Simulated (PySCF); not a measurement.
Gas-phase reaction: CuBr + 2 HF ⇌ CuH + 2 F + HBr

Method: PySCF energies (xtb for GFN2) plus ideal-gas RRHO corrections (1 bar). † marks an energy on the PBE0/def2-TZVP geometry and frequencies; other levels use their own. CCSD(T) freezes the core. 6-31G* has spherical d functions here. Open shells (unrestricted): F (multiplicity 2, electronic degeneracy 6); the rest are closed-shell singlets. GFN2 has no spin-polarisation term. Spin-orbit splitting is ignored; it lowers the true energy and changes the entropy of F. B3LYP is the form with VWN-RPA correlation. Br, Cu: all electrons, no relativistic terms. CCSD(T) isn't extrapolated to the basis-set limit; its ΔH°(298 K) is 763.0 kJ in def2-SVP and 808.9 kJ in def2-TZVPP. The harmonic model lacks anharmonicity and excited electronic states, which grow with temperature; levels with a mode under 35 cm⁻¹ are left out. Warning, large T1 diagnostic: CuBr, CuH (CCSD(T)/def2-TZVPP†).

ΔH° and ΔS° at 298 K: B3LYP/6-31G* 757 kJ, 121 J/K; B3LYP/def2-TZVP† 786 kJ, 120 J/K; CCSD(T)/def2-TZVPP† 809 kJ, 120 J/K; GFN2-xTB 566 kJ, 118 J/K.

**Question.** With the heat capacities included, give log10 K (1 bar) at 500, 1200, 1400, 2000, 2500 K from B3LYP/6-31G*, B3LYP/def2-TZVP†, CCSD(T)/def2-TZVPP†, GFN2-xTB.

**Answer.** 
```
T (K)  B3LYP/6-31G*  B3LYP/def2-TZVP†  CCSD(T)/def2-TZVPP†  GFN2-xTB
-----  ------------  ----------------  -------------------  --------
500           -72.8             -75.8                -78.2     -52.9
1200          -26.5             -27.7                -28.7     -18.2
1400          -21.7             -22.8                -23.6     -14.7
2000          -13.1             -13.9                -14.4      -8.2
2500           -9.0              -9.7                -10.1      -5.1
```
